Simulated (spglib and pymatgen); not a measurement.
Data:

```yaml
crystal:
  lattice:
    - [-2.11393, 2.11393, 4.90472]
    - [2.11393, -2.11393, 4.90472]
    - [2.11393, 2.11393, -4.90472]
  atoms:
    - { symbol: Nd, position: [0.99992, 0.99992, 0.00000] }
    - { symbol: Si, position: [0.41352, 0.41352, 0.00000] }
    - { symbol: Si, position: [0.26304, 0.76304, 0.50000] }
    - { symbol: Si, position: [0.76304, 0.26304, 0.50000] }
    - { symbol: Rh, position: [0.65448, 0.65448, 0.00000] }
```

Task: Find the space group, the conventional cell and the occupied Wyckoff positions.

Result: Tetragonal, point group 4mm, Pearson symbol tI10; the primitive cell holds 5 atoms. Sites, in one of the equivalent choices of origin:

Space group I4mm (No. 107); a = 4.2279 Å, b = 4.2279 Å, c = 9.8094 Å, α = 90.00°, β = 90.00°, γ = 90.00°

| atom | site | symmetry | x | y | z |
|---|---|---|---|---|---|
| Nd | 2a | 4mm | 0.0000 | 0.0000 | 0.9999 |
| Si | 2a | 4mm | 0.0000 | 0.0000 | 0.4135 |
| Si | 4b | 2mm. | 0.0000 | 0.5000 | 0.2630 |
| Rh | 2a | 4mm | 0.0000 | 0.0000 | 0.6545 |

Structure: Materials Project mp-1070321, relaxed with DFT. Worked out with spglib and pymatgen to 0.01 Å.
